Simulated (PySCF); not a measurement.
Gas-phase reaction: 2 H + 2 GeHCl → GeH2Cl2 + GeH2

Computed with PySCF and rigid-rotor harmonic-oscillator thermochemistry at 1 bar. † marks an energy on the PBE0/def2-TZVP geometry and frequencies. MP2 and CCSD(T) freeze the core. Open shells (unrestricted): H (multiplicity 2); the rest are closed-shell singlets. Ge: all electrons, no relativistic terms. GeHCl, GeH2: computed as isolated molecules; such fragments, hydroxides, amides, oligomers or adducts are transient or little studied in the gas. MP2 isn't extrapolated to the basis-set limit. CCSD(T) isn't extrapolated to the basis-set limit.

ωB97M-V/def2-TZVP† gives ΔH°(298 K) = -493 kJ.

**Question.** What do MP2/def2-SVP†, CCSD(T)/def2-TZVPP†, MP2/def2-TZVPP† give?

**Answer.** MP2/def2-SVP†: -487 kJ; CCSD(T)/def2-TZVPP†: -513 kJ; MP2/def2-TZVPP†: -499 kJ. For scale, ΔH°(298 K) is -493 kJ at this level, -508 kJ at ωB97X-V/def2-TZVP†, and runs from -533 to -398 kJ over the 20 levels computed.
